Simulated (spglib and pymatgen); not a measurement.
An unreduced description of a crystal follows.

```
LiSn5Rh3
1.0
    5.44537    -9.78946     0.00000
    0.00000     0.00000    12.86827
   -5.44537     0.00000     0.00000
Li Rh Sn
4 12 20
Direct
  0.59191   0.55875   0.85636
  0.31031   0.05875   0.57476
  0.09191   0.55875   0.16530
  0.81031   0.05875   0.88370
  0.14897   0.73086   0.46491
  0.39743   0.05875   0.16127
  0.25325   0.88664   0.27515
  0.64897   0.38664   0.67087
  0.14897   0.38664   0.46491
  0.25325   0.23086   0.27515
  0.50479   0.55875   0.26863
  0.75325   0.88664   0.06919
  0.75325   0.23086   0.06919
  0.00479   0.55875   0.57879
  0.64897   0.73086   0.67087
  0.89743   0.05875   0.47143
  0.07479   0.37200   0.87686
  0.12654   0.05875   0.95508
  0.82743   0.24550   0.62950
  0.82743   0.87200   0.62950
  0.02674   0.19646   0.32086
  0.87548   0.42104   0.16960
  0.57479   0.37200   0.11056
  0.52674   0.19646   0.57046
  0.62654   0.05875   0.13584
  0.27568   0.55875   0.78498
  0.87548   0.69646   0.16960
  0.37548   0.69646   0.41920
  0.32743   0.24550   0.86320
  0.32743   0.87200   0.86320
  0.57479   0.74550   0.11056
  0.02674   0.92104   0.32086
  0.07479   0.74550   0.87686
  0.77568   0.55875   0.60422
  0.37548   0.42104   0.41920
  0.52674   0.92104   0.57046
```

### Question
What is the symmetry of this crystal? Give space group, standard cell and sites.

### Answer
Orthorhombic, point group mmm, Pearson symbol oP36; the primitive cell holds 36 atoms. Sites, in one of the equivalent choices of origin:

Space group Pbcm (No. 57); a = 5.445 Å, b = 9.789 Å, c = 12.868 Å, α = β = γ = 90.00°

```
atom  site  symmetry       x       y       z
----  ----  --------  ------  ------  ------
Li      4d       ..m  0.5955  0.1092  0.2500
Sn      8e         1  0.1331  0.6263  0.0633
Sn      8e         1  0.3748  0.3256  0.1123
Sn      4d       ..m  0.1596  0.9254  0.2500
Rh      8e         1  0.3530  0.0521  0.0779
Rh      4d       ..m  0.0949  0.1963  0.2500
```

Coordinates from mp-638141 of the Materials Project (computed, not measured). By spglib and pymatgen, symprec 0.01 Å.
